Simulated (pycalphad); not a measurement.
Computed with pycalphad from the COST 507 light-alloy database (1999), at 1 atm. The data set is of 1999 and partly superseded. Amounts are mole fractions of atoms. Kinetics are ignored, which matters at the lower temperatures.

### Question
Give the equilibrium state of Nb-0.7576Ti (wt.%) at 500 K.

### Answer
```
T = 500.00 K, P = 101325 Pa, N = 1 mol of atoms
G = -19554 J/mol, H = 5349 J/mol, S = 49.81 J/(mol K)  (SER reference)
chemical potentials (J/mol): Nb -19595, Ti -16849
phase             fraction      x(Nb)      x(Ti)
BCC_A2              0.9951     0.9903     0.0097
HCP_A3              0.0049     0.0014     0.9986
```

BCC_A2 is bcc; HCP_A3 is hcp.
